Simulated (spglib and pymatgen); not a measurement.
CdAs in Pbca

Space group Pbca (No. 61); a = 6.034 Å, b = 7.873 Å, c = 8.093 Å, α = β = γ = 90.00°

```
atom  site  symmetry       x       y       z
----  ----  --------  ------  ------  ------
Cd      8c         1  0.4534  0.3700  0.3620
As      8c         1  0.1325  0.0651  0.0954
```

The cell is strained by +3 % along [001]; perpendicular directions and fractional coordinates are kept.

Q: What space group results, and how do the sites split?

A: Orthorhombic, point group mmm (order 8, from 8), Pearson symbol oP16. (No energy is implied.) Sites in one of the equivalent settings:

Space group Pbca (No. 61); a = 6.034 Å, b = 7.873 Å, c = 8.336 Å, α = β = γ = 90.00°

```json
[
 {"atom": "Cd", "site": "8c", "symmetry": "1", "x": "0.4534", "y": "0.3700", "z": "0.3620"},
 {"atom": "As", "site": "8c", "symmetry": "1", "x": "0.1325", "y": "0.0651", "z": "0.0954"}
]
```

The structure is the DFT-relaxed one (GGA, GGA+U or r2SCAN) of Materials Project entry mp-7373. (spglib and pymatgen; tolerance 0.01 Å.)
